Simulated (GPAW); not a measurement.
Band structure of CdPdF₆ (P1, 8 atoms in the cell).

```yaml
crystal:
  lattice:
    - [2.52840, 1.45977, 4.83510]
    - [-2.52840, 1.45977, 4.83510]
    - [0.00000, -2.91954, 4.83510]
  atoms:
    - { symbol: Cd, position: [0.50971, 0.48185, 0.50337] }
    - { symbol: Pd, position: [0.00975, 0.00061, 0.99132] }
    - { symbol: F, position: [0.40041, 0.04982, 0.78024] }
    - { symbol: F, position: [0.59804, 0.94909, 0.21389] }
    - { symbol: F, position: [0.76870, 0.40656, 0.05933] }
    - { symbol: F, position: [0.21785, 0.60766, 0.95068] }
    - { symbol: F, position: [0.05204, 0.77936, 0.39999] }
    - { symbol: F, position: [0.94351, 0.22506, 0.60118] }
```

Method of the run: LDA (Perdew-Wang 92), GPAW PAW datasets LDA (gpaw-data 1.0.1) (plane waves; GPAW).

Settings: mode = pw; ecut = 900 eV; xc = LDA; kpts = 3 3 3; mesh shift (steps) = 0 0 0; occupations.name = fermi-dirac; occupations.width = 0 eV; nbands = -4; convergence.bands = -2; symmetry.symmorphic = false; symmetry.tolerance = 0.0005; maxiter = 150; bandpath_npoints = 40.

The starting cell comes from a database of computed structures (which also holds hypothetical and non-ambient phases and stackings), without a prior relaxation at this level. Its atoms were displaced at random from the sites of space group no. 148.

Q: Predict the gap along the standard path and the places of the band edges.

A: The gap along the path is 1.74 eV, direct at F to within 0.01 eV. Another conduction valley lies within 0.1 eV, so the order of the valleys is not sure.

Levels in eV from the top of the valence band on the SCF mesh, bands 32 to 39:
| point | 32 | 33 | 34 | 35 | 36 | 37 | 38 | 39 |
|---|---|---|---|---|---|---|---|---|
| Γ | -1.29 | -0.43 | -0.05 | -0.04 | 2.29 | 2.31 | 4.11 | 9.92 |
| L | -1.20 | -0.60 | -0.33 | -0.06 | 1.88 | 2.11 | 5.70 | 8.39 |
| Z | -1.23 | -0.32 | -0.30 | -0.28 | 2.04 | 2.07 | 5.39 | 7.81 |
| F | -1.01 | -0.51 | -0.24 | 0.07 | 1.81 | 2.27 | 6.18 | 9.04 |
| P1 | -1.07 | -0.44 | -0.19 | -0.01 | 1.87 | 2.14 | 6.12 | 9.21 |
| P | -1.08 | -0.43 | -0.19 | 0.00 | 1.88 | 2.11 | 6.12 | 9.17 |
